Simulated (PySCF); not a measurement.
Gas-phase reaction: 4 C₃H₆ (cyclic) + 3 H₂O ⇌ 3 C₄H₁₀ (isobutane) + 3 O

Method: PySCF energies plus ideal-gas RRHO corrections (1 bar). Table values come from the NASA 1993 polynomials. † marks an energy on the PBE0/def2-TZVP geometry and frequencies; other levels use their own. MP2 freezes the core. Open shells (unrestricted): O (multiplicity 3, electronic degeneracy 9); the rest are closed-shell singlets. Spin-orbit splitting is ignored; it lowers the true energy and changes the entropy of O. B3LYP is the form with VWN-RPA correlation. MP2 isn't extrapolated to the basis-set limit; its ΔH°(298 K) is 751.3 kJ in def2-SVP and 903.1 kJ in def2-TZVPP. The harmonic model lacks anharmonicity and excited electronic states, which grow with temperature; levels with a mode under 35 cm⁻¹ are left out. Internal rotation in C₄H₁₀ (isobutane) is treated as a harmonic vibration of one conformer, which makes the entropy rough.

```json
[
 {"level": "table", "ΔH°(298 K), kJ": "854.8", "minus table": "-", "ΔG°(1400 K), kJ": "1026.0"},
 {"level": "B3LYP/def2-TZVP†", "ΔH°(298 K), kJ": "820.5", "minus table": "-34.3", "ΔG°(1400 K), kJ": "998.3"},
 {"level": "HF/def2-TZVP†", "ΔH°(298 K), kJ": "187.7", "minus table": "-667.1", "ΔG°(1400 K), kJ": "365.5"},
 {"level": "MP2/def2-SVP†", "ΔH°(298 K), kJ": "751.3", "minus table": "-103.5", "ΔG°(1400 K), kJ": "929.2"},
 {"level": "MP2/def2-TZVPP†", "ΔH°(298 K), kJ": "903.1", "minus table": "48.3", "ΔG°(1400 K), kJ": "1081.0"},
 {"level": "PBE0/def2-SVP†", "ΔH°(298 K), kJ": "777.1", "minus table": "-77.7", "ΔG°(1400 K), kJ": "955.0"},
 {"level": "PBE0/def2-TZVP", "ΔH°(298 K), kJ": "830.0", "minus table": "-24.8", "ΔG°(1400 K), kJ": "1007.9"},
 {"level": "LDA/def2-TZVP†", "ΔH°(298 K), kJ": "1141.3", "minus table": "286.5", "ΔG°(1400 K), kJ": "1319.1"},
 {"level": "ωB97M-V/def2-TZVP†", "ΔH°(298 K), kJ": "826.1", "minus table": "-28.7", "ΔG°(1400 K), kJ": "1004.0"}
]
```
